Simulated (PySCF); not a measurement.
Gas-phase reaction: 2 Ga(CH3)3.NH3 → Ga2H6 + 2 (CH3)3N

Computed with PySCF and rigid-rotor harmonic-oscillator thermochemistry at 1 bar. † marks an energy on the PBE0/def2-TZVP geometry and frequencies; other levels use their own. All species are closed-shell singlets. B3LYP is the form with VWN-RPA correlation. Ga: all electrons, no relativistic terms. Adducts (Ga(CH3)3.NH3) have no counterpoise correction, and HF, PBE, BLYP, B3LYP and PBE0 lack dispersion. Ga2H6: computed as isolated molecules; such fragments, hydroxides, amides, oligomers or adducts are transient or little studied in the gas. The harmonic model lacks anharmonicity and excited electronic states, which grow with temperature; levels with a mode under 35 cm⁻¹ are left out. Internal rotation in (CH3)3N is treated as a harmonic vibration of one conformer, which makes the entropy rough. Soft modes under 120 cm⁻¹ make the harmonic entropy rough for Ga(CH3)3.NH3.

ΔH° and ΔS° at 298 K: B3LYP/def2-TZVP† 335 kJ, 24 J/K; HF/def2-TZVP† 315 kJ, 24 J/K; PBE/def2-SVP 297 kJ, 24 J/K; PBE0/def2-SVP† 315 kJ, 24 J/K; r2SCAN/def2-TZVP† 357 kJ, 24 J/K.

With the heat capacities included, give log10 K (1 bar) at 500, 1000, 1200, 2000, 2500 K from B3LYP/def2-TZVP†, HF/def2-TZVP†, PBE/def2-SVP, PBE0/def2-SVP†, r2SCAN/def2-TZVP†.


| T (K) | B3LYP/def2-TZVP† | HF/def2-TZVP† | PBE/def2-SVP | PBE0/def2-SVP† | r2SCAN/def2-TZVP† |
|---|---|---|---|---|---|
| 500 | -34.2 | -32.1 | -30.2 | -32.0 | -36.5 |
| 1000 | -17.7 | -16.6 | -15.6 | -16.6 | -18.8 |
| 1200 | -15.0 | -14.1 | -13.3 | -14.1 | -15.9 |
| 2000 | -9.6 | -9.1 | -8.6 | -9.1 | -10.2 |
| 2500 | -8.1 | -7.6 | -7.2 | -7.6 | -8.5 |
